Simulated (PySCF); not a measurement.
Gas-phase reaction: SiF₄ + 3 O = SiOF₂ + 2 FO

Energies from PySCF, thermal terms from the rigid-rotor harmonic-oscillator model, ideal gas at 1 bar. † marks an energy on the PBE0/def2-TZVP geometry and frequencies; other levels use their own. MP2 and CCSD(T) freeze the core. 6-31G* has spherical d functions here. Open shells (unrestricted): O (multiplicity 3), FO (multiplicity 2); the rest are closed-shell singlets. Spin-orbit splitting is ignored; it lowers the true energy and changes the entropy of O, FO. B3LYP is the form with VWN-RPA correlation. SiOF₂: computed as isolated molecules; such fragments, hydroxides, amides, oligomers or adducts are transient or little studied in the gas. MP2 isn't extrapolated to the basis-set limit. CCSD(T) isn't extrapolated to the basis-set limit.

```csv
level,"ΔH°(298 K), kJ"
B3LYP/def2-TZVP†,___
CCSD(T)/def2-TZVPP†,___
HF/6-31G*,761
M06-2X/def2-TZVP†,___
MP2/def2-SVP†,255
PBE0/def2-QZVP†,155
PBE0/def2-SVP†,___
ωB97X-V/def2-TZVP†,142
```

Task: Fill in the missing entries.

Result: 
- B3LYP/def2-TZVP†, ΔH°(298 K), kJ: 137
- CCSD(T)/def2-TZVPP†, ΔH°(298 K), kJ: 226
- M06-2X/def2-TZVP†, ΔH°(298 K), kJ: 202
- PBE0/def2-SVP†, ΔH°(298 K), kJ: 136
